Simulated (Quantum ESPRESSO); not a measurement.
K$_{3}$NaH$_{4}$, space group Pm-3m (No. 221):

```xyz
8
Lattice="5.5316 0.0000 0.0000 0.0000 5.5316 0.0000 0.0000 0.0000 5.5316" Properties=species:S:1:pos:R:3 pbc="T T T"
Na     0.0000     0.0000     0.0000
H      2.7658     0.0000     0.0000
K      0.0000     2.7658     2.7658
H      2.7658     2.7658     2.7658
K      2.7658     0.0000     2.7658
H      0.0000     0.0000     2.7658
K      2.7658     2.7658     0.0000
H      0.0000     2.7658     0.0000
```
The cell was made here from a computed Materials Project entry: one of 4 K replaced by Na, cell and atoms relaxed (PBE without dispersion, pw.x of a modified build of Quantum ESPRESSO, symmetry kept). The parent is KH in Fm-3m; whether this form has been observed was not checked. The swapped cell is a model, not a known phase. Stability against distortions was not tested.

```
site  Wyckoff letter  site symmetry
----  --------------  -------------
Na                 a           m-3m
H1                 d          4/mmm
K                  c          4/mmm
H2                 b           m-3m
```

Cores are frozen.

Question: Where does symmetry force the field gradient to vanish or to be axial, and what does a PBE PAW density (pw.x of Quantum ESPRESSO, JTH datasets) with the all-electron reconstruction of Petrilli and co-workers give?

Answer: 
```tsv
site	by symmetry	Vzz (a.u.)	η_Q
Na	vanishes (cubic site)	0	–
H1	axial, η = 0 (an axis of order 3 or more)	under 0.02	–
K	axial, η = 0 (an axis of order 3 or more)	under 0.02	–
H2	vanishes (cubic site)	0	–
```
